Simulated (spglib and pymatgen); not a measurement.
Ba2Mg17 in R-3m

```cif
data_Ba6Mg51
_chemical_formula_sum 'Ba6 Mg51'
_space_group_name_H-M_alt 'R-3m :H'
_space_group_IT_number 166
_space_group_name_Hall '-R 3 2"'
_cell_length_a 10.61403
_cell_length_b 10.61403
_cell_length_c 15.47433
_cell_angle_alpha 90.000
_cell_angle_beta 90.000
_cell_angle_gamma 120.000
loop_
_atom_site_label
_atom_site_type_symbol
_atom_site_symmetry_multiplicity
_atom_site_Wyckoff_symbol
_atom_site_fract_x
_atom_site_fract_y
_atom_site_fract_z
_atom_site_occupancy
Ba1 Ba 6 c 0.00000 0.00000 0.33832 1
Mg1 Mg 18 h 0.50021 0.00042 0.15357 1
Mg2 Mg 6 c 0.00000 0.00000 0.09720 1
Mg3 Mg 9 d 0.50000 0.50000 0.50000 1
Mg4 Mg 18 f 0.00000 0.29259 0.00000 1
```

Q: Do the factor-group analysis of the Γ-point phonons.

A: Point group -3m, 19 atoms in the primitive cell, 57 modes. Γ = 5A1g + 3A2g + 8Eg + 3A1u + 8A2u + 11Eu. Acoustic: A2u + Eu. IR active: 7A2u + 10Eu. Raman active: 5A1g + 8Eg. Silent: 3A2g + 3A1u. (Labels as in phonopy's character tables, standard setting.)

Structure: Materials Project mp-1813, relaxed with DFT. (spglib and pymatgen; tolerance 0.01 Å.)
